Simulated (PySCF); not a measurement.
Gas-phase reaction: SiH3 + 6 C2H3 (vinyl) = (CH3)3Si + 3 C3H4 (propyne)

Method: PySCF energies plus ideal-gas RRHO corrections (1 bar). † marks an energy on the PBE0/def2-TZVP geometry and frequencies; other levels use their own. Open shells (unrestricted): SiH3 (multiplicity 2), C2H3 (vinyl) (multiplicity 2), (CH3)3Si (multiplicity 2); the rest are closed-shell singlets. (CH3)3Si: computed as isolated molecules; such fragments, hydroxides, amides, oligomers or adducts are transient or little studied in the gas.

PBE0/def2-TZVP gives ΔH°(298 K) = -1345 kJ.

**Question.** What do LDA/def2-TZVP†, PBE0/def2-QZVP†, ωB97M-V/def2-TZVP† give?

**Answer.** LDA/def2-TZVP†: -1556 kJ; PBE0/def2-QZVP†: -1346 kJ; ωB97M-V/def2-TZVP†: -1401 kJ. For scale, ΔH°(298 K) is -1345 kJ at this level, -1401 kJ at ωB97M-V/def2-TZVP†, and runs from -1592 to -1251 kJ over the 14 levels computed († marks an energy on the PBE0/def2-TZVP geometry).
